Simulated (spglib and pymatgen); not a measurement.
NaTi(SiO$_{3}$)$_{2}$ structure problem

Space group P-1 (No. 2); a = 5.3146 Å, b = 6.6508 Å, c = 6.6544 Å, α = 83.55°, β = 77.90°, γ = 77.96°

```tsv
atom	site	symmetry	x	y	z
Na	2i	1	0.2471	0.1948	0.2998
Ti	2i	1	0.7492	0.4106	0.0885
Si	2i	1	0.2586	0.6993	0.3862
Si	2i	1	0.2414	0.1148	0.7988
O	2i	1	0.1956	0.6080	0.6223
O	2i	1	0.3478	0.5340	0.2065
O	2i	1	0.5155	0.1567	0.6410
O	2i	1	0.0158	0.1418	0.6545
O	2i	1	0.1504	0.2946	0.9642
O	2i	1	0.6943	0.1207	0.1076
```

Problem. Which lines does a powder of this crystal give with Cu Kα radiation (λ = 1.54184 Å)?

Solution. Simulated powder pattern, Cu Kα, λ = 1.54184 Å (kinematic, ideal powder, no thermal factors, no anomalous dispersion; the 30 strongest lines at most, above 1 %, up to 2θ = 90°):

```json
[
 {"2θ (°)": "13.65", "d (Å)": "6.489", "I/Imax (%)": "48", "hkl": "(001)+(010)"},
 {"2θ (°)": "19.97", "d (Å)": "4.446", "I/Imax (%)": "12", "hkl": "(101)"},
 {"2θ (°)": "19.99", "d (Å)": "4.442", "I/Imax (%)": "12", "hkl": "(110)"},
 {"2θ (°)": "20.04", "d (Å)": "4.432", "I/Imax (%)": "37", "hkl": "(0 -1 1)"},
 {"2θ (°)": "29.66", "d (Å)": "3.012", "I/Imax (%)": "95", "hkl": "(102)"},
 {"2θ (°)": "29.69", "d (Å)": "3.009", "I/Imax (%)": "100", "hkl": "(120)"},
 {"2θ (°)": "29.89", "d (Å)": "2.989", "I/Imax (%)": "48", "hkl": "(012)"},
 {"2θ (°)": "29.90", "d (Å)": "2.989", "I/Imax (%)": "45", "hkl": "(021)"},
 {"2θ (°)": "30.40", "d (Å)": "2.940", "I/Imax (%)": "11", "hkl": "(112)"},
 {"2θ (°)": "35.02", "d (Å)": "2.562", "I/Imax (%)": "20", "hkl": "(1 -1 2)"},
 {"2θ (°)": "35.05", "d (Å)": "2.560", "I/Imax (%)": "18", "hkl": "(1 2 -1)"},
 {"2θ (°)": "35.18", "d (Å)": "2.551", "I/Imax (%)": "83", "hkl": "(200)"},
 {"2θ (°)": "35.51", "d (Å)": "2.528", "I/Imax (%)": "37", "hkl": "(1 -2 0)"},
 {"2θ (°)": "35.52", "d (Å)": "2.527", "I/Imax (%)": "36", "hkl": "(-1 0 2)"},
 {"2θ (°)": "38.73", "d (Å)": "2.325", "I/Imax (%)": "10", "hkl": "(-1 1 2)+(-1 2 1)"},
 {"2θ (°)": "40.39", "d (Å)": "2.233", "I/Imax (%)": "18", "hkl": "(2 -1 0)"},
 {"2θ (°)": "40.40", "d (Å)": "2.233", "I/Imax (%)": "17", "hkl": "(-2 0 1)"},
 {"2θ (°)": "42.13", "d (Å)": "2.145", "I/Imax (%)": "18", "hkl": "(103)"},
 {"2θ (°)": "42.17", "d (Å)": "2.143", "I/Imax (%)": "17", "hkl": "(130)"},
 {"2θ (°)": "42.36", "d (Å)": "2.134", "I/Imax (%)": "10", "hkl": "(131)"},
 {"2θ (°)": "44.16", "d (Å)": "2.051", "I/Imax (%)": "17", "hkl": "(222)"},
 {"2θ (°)": "44.76", "d (Å)": "2.025", "I/Imax (%)": "11", "hkl": "(-2 1 1)"},
 {"2θ (°)": "52.51", "d (Å)": "1.743", "I/Imax (%)": "10", "hkl": "(0 -3 2)"},
 {"2θ (°)": "55.98", "d (Å)": "1.643", "I/Imax (%)": "18", "hkl": "(114)"},
 {"2θ (°)": "56.02", "d (Å)": "1.642", "I/Imax (%)": "17", "hkl": "(141)"},
 {"2θ (°)": "56.04", "d (Å)": "1.641", "I/Imax (%)": "16", "hkl": "(302)"},
 {"2θ (°)": "56.08", "d (Å)": "1.640", "I/Imax (%)": "18", "hkl": "(320)"},
 {"2θ (°)": "61.24", "d (Å)": "1.514", "I/Imax (%)": "11", "hkl": "(3 -1 2)"},
 {"2θ (°)": "62.91", "d (Å)": "1.477", "I/Imax (%)": "11", "hkl": "(0 -3 3)"},
 {"2θ (°)": "65.04", "d (Å)": "1.434", "I/Imax (%)": "37", "hkl": "(-1 1 4)+(-1 4 1)"}
]
```

Coordinates from mp-1105550 of the Materials Project (computed, not measured). Analysis: spglib and pymatgen, 0.01 Å.
